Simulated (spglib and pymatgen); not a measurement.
Sr2CrOsO6: one structure

A powder of Sr2CrOsO6 is cubic.

Simulated powder pattern, Cu Kα1, λ = 1.54056 Å (kinematic, ideal powder, no thermal factors, no anomalous dispersion; the 18 strongest lines at most, above 1 %, up to 2θ = 90°):

| 2θ (°) | I/Imax (%) |
|---|---|
| 19.39 | 26 |
| 22.43 | 8.4 |
| 31.92 | 100 |
| 37.62 | 16 |
| 45.77 | 32 |
| 50.15 | 7.3 |
| 51.55 | 3.3 |
| 56.89 | 40 |
| 60.69 | 5.9 |
| 66.73 | 19 |
| 70.23 | 6.0 |
| 71.37 | 1.4 |
| 75.89 | 17 |
| 79.22 | 2.2 |
| 84.69 | 6.6 |
| 87.95 | 3.6 |

**Question.** Assign Miller indices and find the cell.

**Answer.** With 1/d² = (h² + k² + l²)/a², the values of sin²θ stand in the ratios 3 : 4 : 8 : 11 : 16 : 19 : 20 : 24 : 27 : 32 : 35 : 36 : 40 : 43 : 48 : 51. Centring F, a = 7.923 Å, b = 7.923 Å, c = 7.923 Å, α = 90.00°, β = 90.00°, γ = 90.00°. Lines: 19.39° (111), 22.43° (200), 31.92° (220), 37.62° (311), 45.77° (400), 50.15° (331), 51.55° (420), 56.89° (422), 60.69° (511)+(333), 66.73° (440), 70.23° (531), 71.37° (442)+(600), 75.89° (620), 79.22° (533), 84.69° (444), 87.95° (551)+(711). The structure behind the pattern has space group Fm-3m (No. 225); the lines alone need not fix it.

Structure: Materials Project mp-1205582, relaxed with DFT. Analysis: spglib and pymatgen, 0.01 Å.
